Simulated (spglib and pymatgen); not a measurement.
## SnPbSe2 in R-3m

Space group R-3m, hexagonal axes (No. 166); a = b = 4.3146 Å, c = 21.1342 Å, α = β = 90.00°, γ = 120.00°

```
atom  site  symmetry       x       y       z
----  ----  --------  ------  ------  ------
Sn      3b       -3m  0.0000  0.0000  0.5000
Pb      3a       -3m  0.0000  0.0000  0.0000
Se      6c        3m  0.0000  0.0000  0.2474
```

### Question
Expand the sites to the full conventional cell.

### Answer
12 atoms, in fractional coordinates:

```json
[
 {"atom": "Sn", "x": "0.0000", "y": "0.0000", "z": "0.5000"},
 {"atom": "Sn", "x": "0.3333", "y": "0.6667", "z": "0.1667"},
 {"atom": "Sn", "x": "0.6667", "y": "0.3333", "z": "0.8333"},
 {"atom": "Pb", "x": "0.0000", "y": "0.0000", "z": "0.0000"},
 {"atom": "Pb", "x": "0.3333", "y": "0.6667", "z": "0.6667"},
 {"atom": "Pb", "x": "0.6667", "y": "0.3333", "z": "0.3333"},
 {"atom": "Se", "x": "0.0000", "y": "0.0000", "z": "0.2474"},
 {"atom": "Se", "x": "0.0000", "y": "0.0000", "z": "0.7526"},
 {"atom": "Se", "x": "0.3333", "y": "0.6667", "z": "0.4193"},
 {"atom": "Se", "x": "0.3333", "y": "0.6667", "z": "0.9141"},
 {"atom": "Se", "x": "0.6667", "y": "0.3333", "z": "0.0859"},
 {"atom": "Se", "x": "0.6667", "y": "0.3333", "z": "0.5807"}
]
```

Coordinates from mp-1218938 of the Materials Project (computed, not measured). Analysis: spglib and pymatgen, 0.01 Å.
